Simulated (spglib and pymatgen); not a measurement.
# BIr: one structure

A powder of BIr is hexagonal.

Simulated powder pattern, Cu Kα, λ = 1.54184 Å (kinematic, ideal powder, no thermal factors, no anomalous dispersion; the 18 strongest lines at most, above 1 %, up to 2θ = 90°):

```json
[
 {"2θ (°)": "33.14", "I/Imax (%)": "34"},
 {"2θ (°)": "34.03", "I/Imax (%)": "100"},
 {"2θ (°)": "48.24", "I/Imax (%)": "83"},
 {"2θ (°)": "60.91", "I/Imax (%)": "22"},
 {"2θ (°)": "69.56", "I/Imax (%)": "4.9"},
 {"2θ (°)": "71.12", "I/Imax (%)": "24"},
 {"2θ (°)": "71.64", "I/Imax (%)": "12"},
 {"2θ (°)": "79.75", "I/Imax (%)": "19"},
 {"2θ (°)": "81.24", "I/Imax (%)": "19"}
]
```

**Question.** Index the lines and give the lattice centring and cell parameters.

**Answer.** Centring P, a = b = 3.042 Å, c = 2.703 Å, α = β = 90.00°, γ = 120.00°. Lines: 33.14° (0001), 34.03° (1 0 -1 0), 48.24° (1 0 -1 1), 60.91° (1 1 -2 0), 69.56° (0002), 71.12° (1 1 -2 1), 71.64° (2 0 -2 0), 79.75° (1 0 -1 2), 81.24° (2 0 -2 1). The structure behind the pattern has space group P-6m2 (No. 187); the lines alone need not fix it.

Coordinates from mp-1183252 of the Materials Project (computed, not measured). By spglib and pymatgen, symprec 0.01 Å.
